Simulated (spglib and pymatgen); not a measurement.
An unreduced description of a crystal follows.

```yaml
crystal:
  lattice:
    - [10.08388, 5.80161, 9.16268]
    - [10.08388, 0.00000, 0.00000]
    - [0.00000, 0.00000, -9.16268]
  atoms:
    - { symbol: Cs, position: [0.40305, 0.60506, 0.63125] }
    - { symbol: Cs, position: [0.90305, 0.65100, 0.63125] }
    - { symbol: Cs, position: [0.90305, 0.15100, 0.42719] }
    - { symbol: Cs, position: [0.40305, 0.10506, 0.42719] }
    - { symbol: O, position: [0.68259, 0.09501, 0.63069] }
    - { symbol: O, position: [0.90305, 0.53139, 0.03709] }
    - { symbol: O, position: [0.18259, 0.10197, 0.98683] }
    - { symbol: O, position: [0.90305, 0.07014, 0.74462] }
    - { symbol: O, position: [0.68259, 0.59501, 0.98683] }
    - { symbol: O, position: [0.90305, 0.57014, 0.31382] }
    - { symbol: O, position: [0.40305, 0.72467, 0.03709] }
    - { symbol: O, position: [0.62351, 0.16105, 0.07161] }
    - { symbol: O, position: [0.40305, 0.68592, 0.31382] }
    - { symbol: O, position: [0.18259, 0.60197, 0.63069] }
    - { symbol: O, position: [0.40305, 0.18592, 0.74462] }
    - { symbol: O, position: [0.90305, 0.03139, 0.02135] }
    - { symbol: O, position: [0.12351, 0.65409, 0.07161] }
    - { symbol: O, position: [0.62351, 0.66105, 0.42775] }
    - { symbol: O, position: [0.12351, 0.15409, 0.42775] }
    - { symbol: O, position: [0.40305, 0.22467, 0.02135] }
    - { symbol: P, position: [0.40305, 0.29299, 0.86986] }
    - { symbol: P, position: [0.40305, 0.79299, 0.18858] }
    - { symbol: P, position: [0.90305, 0.96307, 0.86986] }
    - { symbol: P, position: [0.90305, 0.46307, 0.18858] }
    - { symbol: Pb, position: [0.40305, 0.97081, 0.86681] }
    - { symbol: Pb, position: [0.40305, 0.47081, 0.19163] }
    - { symbol: Pb, position: [0.90305, 0.78525, 0.19163] }
    - { symbol: Pb, position: [0.90305, 0.28525, 0.86681] }
```

Problem. Reduce this cell to its standard setting and name the space group.

Solution. Orthorhombic, point group mmm, Pearson symbol oP28; the primitive cell holds 28 atoms. Sites, in one of the equivalent choices of origin:

Space group Pnma (No. 62); a = 10.0839 Å, b = 5.8016 Å, c = 9.1627 Å, α = β = γ = 90.00°

```
atom  site  symmetry       x       y       z
----  ----  --------  ------  ------  ------
Cs      4c       .m.  0.4770  0.2500  0.1480
P       4c       .m.  0.1650  0.2500  0.9094
Pb      4c       .m.  0.1572  0.7500  0.0876
O       4c       .m.  0.0579  0.2500  0.0346
O       4c       .m.  0.0966  0.2500  0.7579
O       8d         1  0.2465  0.5295  0.4281
```

The structure is the DFT-relaxed one (GGA, GGA+U or r2SCAN) of Materials Project entry mp-1192530. (spglib and pymatgen; tolerance 0.01 Å.)
